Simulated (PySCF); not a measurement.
Gas-phase reaction: GeI4 + 2 H = GeH2 + 2 I2

Method: PySCF energies (xtb for GFN2) plus ideal-gas RRHO corrections (1 bar). † marks an energy on the PBE0/def2-TZVP geometry and frequencies; other levels use their own. Open shells (unrestricted): H (multiplicity 2); the rest are closed-shell singlets. GFN2 has no spin-polarisation term. B3LYP is the form with VWN-RPA correlation. I: scalar-relativistic def2 core potential, no spin-orbit coupling. Ge: all electrons, no relativistic terms. GeH2: computed as isolated molecules; such fragments, hydroxides, amides, oligomers or adducts are transient or little studied in the gas. The harmonic model lacks anharmonicity and excited electronic states, which grow with temperature; levels with a mode under 35 cm⁻¹ are left out. Soft modes under 120 cm⁻¹ make the harmonic entropy rough for GeI4.

ΔH° and ΔS° at 298 K: B3LYP/def2-TZVP† -31 kJ, 80 J/K; GFN2-xTB -127 kJ, 74 J/K; PBE/def2-TZVP† 24 kJ, 80 J/K; PBE0/def2-SVP† 60 kJ, 80 J/K; r2SCAN/def2-TZVP† 55 kJ, 80 J/K.

With the heat capacities included, give log10 K (1 bar) at 600, 1000, 1200, 1400, 1800 K from B3LYP/def2-TZVP†, GFN2-xTB, PBE/def2-TZVP†, PBE0/def2-SVP†, r2SCAN/def2-TZVP†.


| T (K) | B3LYP/def2-TZVP† | GFN2-xTB | PBE/def2-TZVP† | PBE0/def2-SVP† | r2SCAN/def2-TZVP† |
|---|---|---|---|---|---|
| 600 | 6.5 | 14.5 | 1.7 | -1.4 | -1.0 |
| 1000 | 4.9 | 9.6 | 2.0 | 0.2 | 0.4 |
| 1200 | 4.4 | 8.3 | 2.0 | 0.5 | 0.7 |
| 1400 | 4.1 | 7.3 | 2.0 | 0.7 | 0.8 |
| 1800 | 3.5 | 6.0 | 1.9 | 0.9 | 1.0 |
